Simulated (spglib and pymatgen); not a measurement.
Cu: one structure

Space group P6₃/mmc (No. 194); a = b = 2.5341 Å, c = 4.1126 Å, α = β = 90.00°, γ = 120.00°

```csv
atom,site,symmetry,x,y,z
Cu,2c,-6m2,0.3333,0.6667,0.2500
```

### Question
Which lines does a powder of this crystal give with neutron radiation (λ = 1.5401 Å)?

### Answer
Simulated powder pattern, neutron, λ = 1.5401 Å (kinematic, ideal powder, no thermal factors, coherent scattering alone; the 30 strongest lines at most, above 1 %, up to 2θ = 90°):

```tsv
2θ (°)	d (Å)	I/Imax (%)	hkl
41.08	2.195	21	(1 0 -1 0)
43.99	2.056	25	(0002)
46.87	1.936	100	(1 0 -1 1)
61.75	1.501	21	(1 0 -1 2)
74.85	1.267	33	(1 1 -2 0)
82.95	1.163	44	(1 0 -1 3)
89.14	1.097	6.9	(2 0 -2 0)
```

Structure: Materials Project mp-989782, relaxed with DFT. (spglib and pymatgen; tolerance 0.01 Å.)
